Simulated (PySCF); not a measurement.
Gas-phase reaction: Si₂O₂ = SiO₂ + Si

Computed with PySCF and rigid-rotor harmonic-oscillator thermochemistry at 1 bar. † marks an energy on the PBE0/def2-TZVP geometry and frequencies; other levels use their own. CCSD(T) freezes the core. 6-31G* has spherical d functions here. Open shells (unrestricted): Si (multiplicity 3, electronic degeneracy 9); the rest are closed-shell singlets. Spin-orbit splitting is ignored; it lowers the true energy and changes the entropy of Si. B3LYP is the form with VWN-RPA correlation. Si₂O₂: computed as isolated molecules; such fragments, hydroxides, amides, oligomers or adducts are transient or little studied in the gas. CCSD(T) isn't extrapolated to the basis-set limit; its ΔH°(298 K) is 539.6 kJ in def2-SVP and 576.5 kJ in def2-TZVPP. The harmonic model lacks anharmonicity and excited electronic states, which grow with temperature; levels with a mode under 35 cm⁻¹ are left out. Warning, large T1 diagnostic: SiO₂ (CCSD(T)/def2-SVP†, CCSD(T)/def2-TZVPP†).

ΔH° and ΔS° at 298 K: B3LYP/6-31G* 572 kJ, 129 J/K; BLYP/def2-TZVP† 538 kJ, 129 J/K; CCSD(T)/def2-SVP† 540 kJ, 129 J/K; CCSD(T)/def2-TZVPP† 576 kJ, 129 J/K.

Question: With the heat capacities included, give log10 K (1 bar) at 500, 1400, 1800, 2000, 2500 K from B3LYP/6-31G*, BLYP/def2-TZVP†, CCSD(T)/def2-SVP†, CCSD(T)/def2-TZVPP†.

Answer: 
```json
[
 {"T (K)": "500", "B3LYP/6-31G*": "-53.0", "BLYP/def2-TZVP†": "-49.4", "CCSD(T)/def2-SVP†": "-49.6", "CCSD(T)/def2-TZVPP†": "-53.4"},
 {"T (K)": "1400", "B3LYP/6-31G*": "-14.5", "BLYP/def2-TZVP†": "-13.2", "CCSD(T)/def2-SVP†": "-13.3", "CCSD(T)/def2-TZVPP†": "-14.7"},
 {"T (K)": "1800", "B3LYP/6-31G*": "-9.8", "BLYP/def2-TZVP†": "-8.8", "CCSD(T)/def2-SVP†": "-8.8", "CCSD(T)/def2-TZVPP†": "-9.9"},
 {"T (K)": "2000", "B3LYP/6-31G*": "-8.1", "BLYP/def2-TZVP†": "-7.2", "CCSD(T)/def2-SVP†": "-7.2", "CCSD(T)/def2-TZVPP†": "-8.2"},
 {"T (K)": "2500", "B3LYP/6-31G*": "-5.1", "BLYP/def2-TZVP†": "-4.4", "CCSD(T)/def2-SVP†": "-4.4", "CCSD(T)/def2-TZVPP†": "-5.2"}
]
```
